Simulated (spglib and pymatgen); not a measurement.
Space group P6₃ (No. 173); a = b = 9.7748 Å, c = 6.1833 Å, α = β = 90.00°, γ = 120.00°

| atom | site | symmetry | x | y | z |
|---|---|---|---|---|---|
| Gd | 6c | 1 | 0.2253 | 0.3802 | 0.2671 |
| Mg | 2a | 3.. | 0.0000 | 0.0000 | 0.4496 |
| Al | 2b | 3.. | 0.6667 | 0.3333 | 0.3461 |
| S | 6c | 1 | 0.2433 | 0.1052 | 0.1875 |
| S | 6c | 1 | 0.5699 | 0.0927 | 0.4980 |
| S | 2b | 3.. | 0.3333 | 0.6667 | 0.4823 |

In the conventional cell, repeated periodically, the Mg atom at (0.0000, 0.0000, 0.4496) of the first cell is replaced by Sc; no atom relaxes.

Which space group has the crystal after this change?

Trigonal, point group 3 (order 3, from 6), Pearson symbol hP24. Geometry alone; nothing is said of energy. Sites in one of the equivalent settings:

Space group P3 (No. 143); a = b = 9.775 Å, c = 6.183 Å, α = β = 90.00°, γ = 120.00°

| atom | site | symmetry | x | y | z |
|---|---|---|---|---|---|
| Gd | 3d | 1 | 0.3802 | 0.1548 | 0.7672 |
| Gd | 3d | 1 | 0.2253 | 0.3801 | 0.2671 |
| Mg | 1a | 3.. | 0.0000 | 0.0000 | 0.9496 |
| Sc | 1a | 3.. | 0.0000 | 0.0000 | 0.4496 |
| Al | 1c | 3.. | 0.6667 | 0.3333 | 0.3461 |
| Al | 1b | 3.. | 0.3333 | 0.6667 | 0.8461 |
| S | 3d | 1 | 0.2433 | 0.1052 | 0.1875 |
| S | 3d | 1 | 0.1381 | 0.2433 | 0.6875 |
| S | 3d | 1 | 0.5699 | 0.0927 | 0.4980 |
| S | 3d | 1 | 0.0927 | 0.5228 | 0.9980 |
| S | 1c | 3.. | 0.6667 | 0.3333 | 0.9823 |
| S | 1b | 3.. | 0.3333 | 0.6667 | 0.4823 |

The structure is the DFT-relaxed one (GGA, GGA+U or r2SCAN) of Materials Project entry mp-1190789. (spglib and pymatgen; tolerance 0.01 Å.)
